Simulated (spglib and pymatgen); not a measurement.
Space group Ibam (No. 72); a = 6.8166 Å, b = 12.7025 Å, c = 5.9408 Å, α = 90.00°, β = 90.00°, γ = 90.00°

| atom | site | symmetry | x | y | z |
|---|---|---|---|---|---|
| K | 8j | ..m | 0.1667 | 0.3537 | 0.0000 |
| Co | 4a | 222 | 0.0000 | 0.0000 | 0.2500 |
| S | 8j | ..m | 0.1814 | 0.0989 | 0.0000 |

The cell is strained by -2 % along [111]; perpendicular directions and fractional coordinates are kept.

Task: Give the symmetry of the changed crystal and its independent sites.

Result: Triclinic, point group -1 (order 2, from 8), Pearson symbol aP10. Sites in one of the equivalent settings:

Space group P-1 (No. 2); a = 5.9237 Å, b = 6.7908 Å, c = 7.6401 Å, α = 115.47°, β = 111.99°, γ = 90.38°

```
atom  site  symmetry       x       y       z
----  ----  --------  ------  ------  ------
K       2i         1  0.3537  0.1870  0.7074
K       2i         1  0.1463  0.4795  0.2926
Co      2i         1  0.2500  0.0000  0.0000
S       2i         1  0.5989  0.2803  0.1978
S       2i         1  0.0989  0.9175  0.1978
```

The structure is the DFT-relaxed one (GGA, GGA+U or r2SCAN) of Materials Project entry mp-5131. By spglib and pymatgen, symprec 0.01 Å.
